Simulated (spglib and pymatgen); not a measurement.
Total pair distribution g(r) of the ideal crystal, all pairs weighted alike, broadened by a Gaussian of σ = 0.08 Å:

| r (Å) | g(r) |
|---|---|
| 1.6 | 0.00 |
| 1.7 | 0.03 |
| 1.8 | 0.52 |
| 1.9 | 1.85 |
| 2.0 | 1.40 |
| 2.1 | 0.24 |
| 2.2 | 0.30 |
| 2.3 | 1.20 |
| 2.4 | 1.04 |
| 2.5 | 0.21 |
| 2.6 | 0.47 |
| 2.7 | 1.80 |
| 2.8 | 1.51 |
| 2.9 | 1.08 |
| 3.0 | 3.01 |
| 3.1 | 2.31 |
| 3.2 | 0.86 |
| 3.3 | 1.35 |
| 3.4 | 0.76 |
| 3.5 | 0.14 |
| 3.6 | 0.60 |
| 3.7 | 1.47 |
| 3.8 | 0.90 |
| 3.9 | 0.32 |
| 4.0 | 0.08 |
| 4.1 | 0.10 |
| 4.2 | 0.85 |
| 4.3 | 1.60 |
| 4.4 | 0.65 |
| 4.5 | 0.13 |
| 4.6 | 0.72 |
| 4.7 | 1.62 |
| 4.8 | 1.43 |
| 4.9 | 1.38 |
| 5.0 | 1.14 |
| 5.1 | 1.51 |
| 5.2 | 2.15 |
| 5.3 | 2.23 |
| 5.4 | 1.41 |
| 5.5 | 0.58 |
| 5.6 | 0.07 |
| 5.7 | 0.00 |
| 5.8 | 0.01 |
| 5.9 | 0.30 |
| 6.0 | 1.59 |

**Question.** Which structure gives this pair distribution?
A. Rb2NaScF6, Fm-3m (No. 225), a = b = c = 8.7491 Å, α = β = γ = 90.00°
B. Rb2NaGaF6, Fm-3m (No. 225), a = b = c = 8.5691 Å, α = β = γ = 90.00°
C. Rb2NaAlF6, Fm-3m (No. 225), a = b = c = 8.4493 Å, α = β = γ = 90.00°

**Answer.** B, Rb2NaGaF6, Fm-3m (No. 225), a = b = c = 8.5691 Å, α = β = γ = 90.00°

Other candidates: Rb2NaAlF6, DFT-relaxed, Materials Project mp-1079583; Rb2NaScF6, DFT-relaxed, Materials Project mp-1113669.

Coordinates from mp-989400 of the Materials Project (computed, not measured). Analysis: spglib and pymatgen, 0.01 Å.
